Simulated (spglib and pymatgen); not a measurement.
TiS: one structure

A powder of TiS is hexagonal.

Simulated powder pattern, Co Kα, λ = 1.79026 Å (kinematic, ideal powder, no thermal factors, no anomalous dispersion; the 18 strongest lines at most, above 1 %, up to 2θ = 90°):

```
2θ (°)  I/Imax (%)
------  ----------
32.32          2.7
36.88           29
40.44           38
49.84          100
63.18          9.1
66.45           31
67.66          9.9
75.84          1.3
78.50          2.8
79.63          5.4
80.76          4.6
87.45           19
```

**Question.** What lattice and cell parameters give these lines?

**Answer.** Centring P, a = b = 3.267 Å, c = 6.431 Å, α = β = 90.00°, γ = 120.00°. Lines: 32.32° (0002), 36.88° (1 0 -1 0), 40.44° (1 0 -1 1), 49.84° (1 0 -1 2), 63.18° (1 0 -1 3), 66.45° (1 1 -2 0), 67.66° (0004), 75.84° (1 1 -2 2), 78.50° (2 0 -2 0), 79.63° (1 0 -1 4), 80.76° (2 0 -2 1), 87.45° (2 0 -2 2). The structure behind the pattern has space group P6₃/mmc (No. 194); the lines alone need not fix it.

Coordinates from mp-554462 of the Materials Project (computed, not measured). (spglib and pymatgen; tolerance 0.01 Å.)
